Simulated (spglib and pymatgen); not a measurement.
Rb₃NaRe₂O₉ structure problem

Space group P6₃/mmc (No. 194); a = b = 6.254 Å, c = 14.633 Å, α = β = 90.00°, γ = 120.00°

```tsv
atom	site	symmetry	x	y	z
Rb	4f	3m.	0.3333	0.6667	0.1041
Rb	2b	-6m2	0.0000	0.0000	0.2500
Na	2a	-3m.	0.0000	0.0000	0.0000
Re	4f	3m.	0.6667	0.3333	0.1500
O	6h	mm2	0.5339	0.0677	0.2500
O	12k	.m.	0.3719	0.1860	0.0934
```

Primitive lattice vectors (Å):
```
 6.2542   0.0000   0.0000
-3.1271   5.4163   0.0000
 0.0000   0.0000  14.6333
```

Q: Give the reciprocal lattice vectors (with 2π) and the volume of the Brillouin zone.

A: rows in 1/Å:
```
1.0046  0.5800  0.0000
0.0000  1.1600  0.0000
0.0000  0.0000  0.4294
```

Zone volume 0.5004 Å⁻³.

Q: Reduce the Γ-centred 4×4×2 Monkhorst–Pack mesh by symmetry and time reversal: how many points are left?

A: 8 of 32.

Coordinates from mp-1209462 of the Materials Project (computed, not measured). Analysis: spglib and pymatgen, 0.01 Å.
